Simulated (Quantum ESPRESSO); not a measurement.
Troubleshooting Quantum ESPRESSO: a failed run on a (001) slab of NaCl (cut from a parent of space group no. 225; 8 atoms in the cell). The aim is a self-consistent single point with DFT, LDA (PZ), plane waves, GBRV 1.5 ultrasoft (LDA) pseudopotentials.

Cell that was meant: a = 3.9514 Å, b = 5.5881 Å, c = 22.3822 Å, α = 90.00°, β = 90.00°, γ = 135.00°.

Part of the input:

```fortran
    ibrav = 0,
    nat = 8,
    ntyp = 2,
    ecutwfc = 40.0,
    ecutrho = 200,
    occupations = 'smearing',
    smearing = 'marzari-vanderbilt',
[...]
Na    0.06934671   -0.08434806   18.66067286
Na   -3.78752357    3.72513617   13.14245317
Na    0.03391545    0.05904215   29.02933939
Na   -3,82088645    3,66610149   23,80474012
K_POINTS automatic
5 4 1  0 0 0
CELL_PARAMETERS angstrom
```

Output (repeated stretches shortened):

```
     This program is part of the open-source Quantum ESPRESSO suite
     for quantum simulation of materials; please cite

[eval_infix.c] A parsing error occurred
helper string:
-3,82088645
error code:
Error: invalid token: ,

 %%%%%%%%%%%%%%%%%%%%%%%%%%%%%%%%%%%%%%%%%%%%%%%%%%%%%%%%%%%%%%%%%%%%%%%%%%%%%%
     Error in routine card_atomic_positions (1):
     Error while parsing atomic position card.
 %%%%%%%%%%%%%%%%%%%%%%%%%%%%%%%%%%%%%%%%%%%%%%%%%%%%%%%%%%%%%%%%%%%%%%%%%%%%%%

     stopping ...
```

Task: Read the log: what does the program object to, and what is the fix?

Result: The fault is decimal commas. The program does not read a comma as a decimal mark. To fix it, use decimal points. The program stopped before any SCF iteration.

An input that runs soundly differs in these lines (not the only fix; some lines may just follow from the change or write a value another way):
```diff
-    ecutwfc = 40.0,
+    ecutwfc = 40,
-Na   -3,82088645    3,66610149   23,80474012
+Na   -3.82088645    3.66610149   23.80474012
```

With that input, the run converged in 10 iterations: free energy E − TS -7002.8829 eV; top of the valence band (on the code's own zero) -2.80 eV; gap on the k-point mesh 4.68 eV; pressure averaged over the cell with its vacuum -1.10 GPa; largest force (vector length) 0.246 eV/Å (DFT, LDA (PZ), plane waves, GBRV 1.5 ultrasoft (LDA) pseudopotentials).

On the sound input: the starting cell comes from a database of computed structures (which also holds hypothetical and non-ambient phases and stackings), without a prior relaxation at this level. The slab is cut from that crystal, and its faces are unrelaxed. Its atoms were displaced at random. Spin polarisation is off, though cut faces can carry moments; a gap of a slab can lie between surface states.
